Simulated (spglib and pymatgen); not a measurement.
Film: Pr2AlSi, Amm2 (No. 38), a = 4.1270 Å, b = 4.5238 Å, c = 11.3952 Å, α = β = γ = 90.00°.

Substrate: GaN, P6₃mc (No. 186), a = b = 3.1889 Å, c = 5.1924 Å, α = β = 90.00°, γ = 120.00°; face (001).

### Question
How well do low-index faces of Pr2AlSi match GaN (001)? Give a small common cell within about 3 % in length and 1 % in angle.

### Answer
Several could match; the one computed here: lattice matching after Zur and McGill, cells up to 250 Å², about 3 % in length and 1 % in angle, strain as put on the film; geometry alone, chemistry at the interface ignored.

| film face | film meshes | substrate meshes | area (Å²) | side 1 (Å) | side 2 (Å) | angle (°) | strain 1 (%) | strain 2 (%) |
|---|---|---|---|---|---|---|---|---|
| (100) | none | – | – | – | – | – | – | – |
| (010) | none | – | – | – | – | – | – | – |
| (001) | 10 | 21 | 184.9 | 8.44 | 22.32 | 79.1 | +2.2 | -2.9 |
| (110) | none | – | – | – | – | – | – | – |

GaN: The structure is the DFT-relaxed one (GGA, GGA+U or r2SCAN) of Materials Project entry mp-804.

Structure: Materials Project mp-1219910, relaxed with DFT. (spglib and pymatgen; tolerance 0.01 Å.)
